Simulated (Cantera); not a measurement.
Predominance diagram of Li at 950 K against the partial pressures of O2 and F2 (log10, bar). Source: NASA polynomial tables (part measured, part estimated), evaluated in Cantera. Candidates: Li(l), LiF(s), Li2O(s). Only these pure phases compete in this equilibrium. Not in the tables: the peroxide.

```
log p(F2) \ log p(O2)
        columns: -31, -29.1, -27.1, -25.2, -23.2, -21.3, -19.4, -17.4, -15.5, -13.6, -11.6, -9.7, -7.8, -5.8, -3.9, -1.9, 0
      0  A A A A A A A A A A A A A A A A A
   -2.8  A A A A A A A A A A A A A A A A A
   -5.5  A A A A A A A A A A A A A A A A A
   -8.3  A A A A A A A A A A A A A A A A A
  -11.1  A A A A A A A A A A A A A A A A A
  -13.8  A A A A A A A A A A A A A A A A A
  -16.6  A A A A A A A A A A A A A A A A A
  -19.4  A A A A A A A A A A A A A A A A A
  -22.2  A A A A A A A A A A A A A A A A A
  -24.9  A A A A A A A A A A A A A A A A A
  -27.7  A A A A A A A A A A A A A A A A A
  -30.5  A A A A A A A A A A A A A A A A A
  -33.2  A A A A A A A A A A A A A A A B B
    -36  A A A A A A A A A A A A B B B B B
```

A: LiF(s); B: Li2O(s).
